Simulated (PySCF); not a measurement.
SMILES BCCCC (C4H11B), GFN2-xTB optimised geometry.

```
16

B      1.79    -1.41     0.00
C      1.07    -0.01     0.00
C     -0.46    -0.01     0.00
C     -1.04     1.40     0.00
C     -2.56     1.39    -0.01
H      2.96    -1.44    -0.01
H      1.18    -2.41     0.01
H      1.42     0.56    -0.86
H      1.42     0.56     0.86
H     -0.82    -0.55    -0.88
H     -0.82    -0.55     0.88
H     -0.68     1.94    -0.88
H     -0.69     1.94     0.89
H     -2.96     2.41     0.00
H     -2.94     0.89    -0.90
H     -2.95     0.87     0.86
```

Density from PySCF 2.14.0 with PBE/def2-TZVP at that geometry.

Minimum of the electron density along straight lines between bonded atoms, close to the bond critical point (lines longer than 1.1 times the sum of covalent radii, or with two minima, are not listed):

```
bond    length / Å  ρ at the minimum / e bohr⁻³  ∇²ρ there / e bohr⁻⁵  position (fraction from the first atom)
------  ----------  ---------------------------  --------------------  ---------------------------------------
B1–C2        1.567                        0.189                 -0.34                                     0.34
C2–C3        1.531                        0.240                 -0.56                                     0.50
C3–C4        1.528                        0.244                 -0.58                                     0.50
C4–C5        1.524                        0.243                 -0.57                                     0.50
B1–H6        1.170                        0.192                 -0.38                                     0.44
B1–H7        1.169                        0.192                 -0.38                                     0.44
C2–H8        1.096                        0.266                 -0.85                                     0.64
C2–H9        1.096                        0.265                 -0.85                                     0.64
C3–H10       1.092                        0.276                 -0.92                                     0.64
C3–H11       1.092                        0.276                 -0.92                                     0.64
C4–H12       1.093                        0.276                 -0.92                                     0.64
C4–H13       1.093                        0.276                 -0.92                                     0.64
C5–H14       1.088                        0.277                 -0.93                                     0.64
C5–H15       1.088                        0.277                 -0.92                                     0.64
C5–H16       1.088                        0.277                 -0.92                                     0.64
```
